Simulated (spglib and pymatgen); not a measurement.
Simulated powder pattern, Cu Kα1, λ = 1.54056 Å (kinematic, ideal powder, no thermal factors, no anomalous dispersion; the 14 strongest lines at most, above 1 %, up to 2θ = 90°):

```tsv
2θ (°)	I/Imax (%)
12.09	61
24.32	12
25.37	74
30.15	78
37.78	26
43.45	40
43.63	100
45.34	24
49.84	13
55.42	27
56.80	12
74.12	16
82.55	15
87.99	12
```

### Question
Pick the candidate that matches the pattern.
(A) CuI, P4/nmm, origin choice 1 (No. 129), a = b = 4.0902 Å, c = 6.5515 Å, α = β = γ = 90.00°
(B) HgTe, F-43m (No. 216), a = b = c = 6.5800 Å, α = β = γ = 90.00°
(C) CuTe, Pmmn, origin choice 1 (No. 59), a = 3.2389 Å, b = 3.9969 Å, c = 7.3130 Å, α = β = γ = 90.00°
(D) BeTe, F-43m (No. 216), a = b = c = 5.6629 Å, α = β = γ = 90.00°

### Answer
C, CuTe, Pmmn, origin choice 1 (No. 59), a = 3.2389 Å, b = 3.9969 Å, c = 7.3130 Å, α = β = γ = 90.00°

Other candidates: BeTe, DFT-relaxed, Materials Project mp-252; CuI, DFT-relaxed, Materials Project mp-22863; HgTe, DFT-relaxed, Materials Project mp-2730.

Coordinates from mp-20826 of the Materials Project (computed, not measured). (spglib and pymatgen; tolerance 0.01 Å.)
